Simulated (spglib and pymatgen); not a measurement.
```cif
data_H4Ca20Ge12
_chemical_formula_sum 'Ca20 Ge12 H4'
_space_group_name_H-M_alt 'I4/mcm'
_space_group_IT_number 140
_space_group_name_Hall '-I 4 2c'
_cell_length_a 7.70473
_cell_length_b 7.70473
_cell_length_c 14.55058
_cell_angle_alpha 90.000
_cell_angle_beta 90.000
_cell_angle_gamma 90.000
loop_
_atom_site_label
_atom_site_type_symbol
_atom_site_symmetry_multiplicity
_atom_site_Wyckoff_symbol
_atom_site_fract_x
_atom_site_fract_y
_atom_site_fract_z
_atom_site_occupancy
Ca1 Ca 4 c 0.00000 0.00000 0.00000 1
Ca2 Ca 16 l 0.16683 0.33317 0.14970 1
Ge1 Ge 4 a 0.00000 0.00000 0.25000 1
Ge2 Ge 8 h 0.38375 0.11625 0.00000 1
H1 H 4 b 0.00000 0.50000 0.25000 1
```

Q: Decompose the zone-centre vibrations into irreducible representations and say which are IR or Raman active.

A: Point group 4/mmm, 18 atoms in the primitive cell, 54 modes. Γ = 3A1g + 3A2g + 2B1g + 4B2g + 6Eg + 2A1u + 6A2u + 3B1u + B2u + 9Eu. Acoustic: A2u + Eu. IR active: 5A2u + 8Eu. Raman active: 3A1g + 2B1g + 4B2g + 6Eg. Silent: 3A2g + 2A1u + 3B1u + B2u. (Labels as in phonopy's character tables, standard setting.)

Q: Which tensor components does the point group allow?

A: 
- Point group: 4/mmm
- Centre of inversion: yes
- Chiral (Sohncke) group: no
- Spontaneous polarisation: forbidden
- Dielectric tensor: 2 independent; non-zero ε11, ε22, ε33
- Piezoelectric tensor: all zero
- Elastic tensor: 6 independent; non-zero C11, C12, C13, C22, C23, C33, C44, C55, C66

(Cartesian frame: a along x, b in the xy plane; Voigt indices.)

Structure: Materials Project mp-643912, relaxed with DFT. By spglib and pymatgen, symprec 0.01 Å.
